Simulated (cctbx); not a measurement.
## Reading a Patterson map

Space group P2_1/c (no. 14), a = 6.4720 Å, b = 8.0260 Å, c = 6.7880 Å, α = 90.00°, β = 112.62°, γ = 90.00°, content I4 Cu4 O4 H4.

Simulated single-crystal data (cctbx): synchrotron X-rays, λ = 0.7749 Å, to d = 0.7 Å, 80 % of the full sphere, strongest reflection 20000 counts, noise from counting, a 1.5 % proportional error and a noise floor of 8 counts (s.d.); no absorption, some extinction.

Patterson synthesis, origin scaled to 1000:

```text
Patterson group P 1 2/m 1
      u       v       w   height  length (A)
  0.000   0.000   0.000   1000.0     0.00
  0.000   0.259   0.500    558.7     3.98
  0.248   0.000   0.383    400.9     2.47
  0.281   0.500   0.368    390.5     4.71
  0.469   0.500   0.250    377.2     4.92
  0.265   0.250   0.876    343.9     2.96
  0.471   0.240   0.750    182.1     4.46
  0.000   0.500   0.000    146.3     4.01
  0.444   0.000   0.782     53.4     3.71
 -0.004   0.000   0.140     14.0     0.96
  0.050   0.067   0.125     13.9     0.95
  0.067   0.000   0.907     11.5     0.89
  0.420   0.500   0.371      8.9     4.96
  0.053   0.081   0.939      8.4     0.90
```

Q: Assign the vectors.

A peak at u stands for all pairs with xi − xj = u, with weight Σ ZiZj against Σ Z² = 14860 at the origin. Peak heights follow these weights only roughly, since form factors, motion and series ripples differ, all vectors within 0.55 Å of a peak are counted as merged into it though the farther ones add only part of their weight, and F(000) is left out, which lowers the whole map:

| u | v | w | shortest length (Å) | height | 1000 ΣZiZj/ΣZ² | pairs in the cell |
| --- | --- | --- | --- | --- | --- | --- |
| 0.000 | 0.259 | 0.500 | 3.98 | 559 | 627 | 2 × I–I, 4 × Cu–Cu, 4 × I–H, 2 × O–O, 2 × H–H |
| 0.248 | 0.000 | 0.383 | 2.47 | 401 | 476 | 4 × I–Cu, 4 × Cu–O |
| 0.281 | 0.500 | 0.368 | 4.71 | 390 | 414 | 4 × I–Cu |
| 0.469 | 0.500 | 0.250 | 4.92 | 377 | 378 | 2 × I–I |
| 0.265 | 0.250 | 0.876 | 2.96 | 344 | 418 | 4 × I–Cu, 2 × Cu–H |
| 0.471 | 0.240 | 0.750 | 3.72 | 182 | 189 | 1 × I–I |
| 0.000 | 0.500 | 0.000 | 4.01 | 146 | 255 | 4 × Cu–Cu, 8 × I–H |
| 0.444 | 0.000 | 0.782 | 3.32 | 53 | 114 | 4 × I–O |

The table stops at ten peaks or at a height of 45, below which ripples compete. In the model behind the data I, the heaviest element, has 1 independent site: (0.7345, 0.8801, 0.8744), up to an allowed shift of origin; the I–I vectors are differences of these positions and their symmetry mates. The whole model:

| atom | mult. | x | y | z | Ueq (Å²) |
| --- | --- | --- | --- | --- | --- |
| I1 | 4 | 0.7345 | 0.8801 | 0.8744 | 0.0175 |
| Cu1 | 4 | 0.9861 | 0.6171 | 0.7580 | 0.0187 |
| O1 | 4 | 0.1768 | 0.8696 | 0.6600 | 0.0246 |
| H1 | 4 | 0.3361 | 0.8724 | 0.7003 | 0.0531 |

This is a model crystal, built by substitution and not relaxed, with assumed displacement parameters.

Run time: 0.29 s on 1 thread of Arm Neoverse V2, shared host (cctbx, Patterson map, CuHIO).

[Logs are printed without paths, hosts, clocks, repeated set-up lines and the standing remarks that a program may print on its own settings, such as how far it seeks lower states.]
